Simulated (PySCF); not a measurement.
Gas-phase reaction: Br2 + 2 Cl = 2 BrCl

Energies from PySCF, thermal terms from the rigid-rotor harmonic-oscillator model, ideal gas at 1 bar. † marks an energy on the PBE0/def2-TZVP geometry and frequencies. MP2 and CCSD(T) freeze the core. Open shells (unrestricted): Cl (multiplicity 2, electronic degeneracy 6); the rest are closed-shell singlets. Spin-orbit splitting is ignored; it lowers the true energy and changes the entropy of Cl. Br: all electrons, no relativistic terms. MP2 isn't extrapolated to the basis-set limit; its ΔH°(298 K) is -181.2 kJ in def2-SVP and -243.1 kJ in def2-TZVPP. CCSD(T) isn't extrapolated to the basis-set limit; its ΔH°(298 K) is -174.6 kJ in def2-SVP and -223.2 kJ in def2-TZVPP. The harmonic model lacks anharmonicity and excited electronic states, which grow with temperature; levels with a mode under 35 cm⁻¹ are left out.

ΔH° and ΔS° at 298 K: CCSD(T)/def2-TZVPP† -223 kJ, -102 J/K; HF/def2-TZVP† -78 kJ, -102 J/K; MP2/def2-TZVPP† -243 kJ, -102 J/K; PBE0/def2-QZVP† -251 kJ, -102 J/K; PBE0/def2-SVP† -225 kJ, -102 J/K.

Problem. With the heat capacities included, give log10 K (1 bar) at 500, 600, 1200, 1400, 1800 K from CCSD(T)/def2-TZVPP†, HF/def2-TZVP†, MP2/def2-TZVPP†, PBE0/def2-QZVP†, PBE0/def2-SVP†.

Solution. 
```csv
T (K),CCSD(T)/def2-TZVPP†,HF/def2-TZVP†,MP2/def2-TZVPP†,PBE0/def2-QZVP†,PBE0/def2-SVP†
500,17.9,2.7,20.0,20.9,18.1
600,14.0,1.4,15.8,16.5,14.2
1200,4.2,-2.2,5.0,5.4,4.2
1400,2.8,-2.7,3.5,3.8,2.8
1800,0.9,-3.4,1.4,1.7,0.9
```
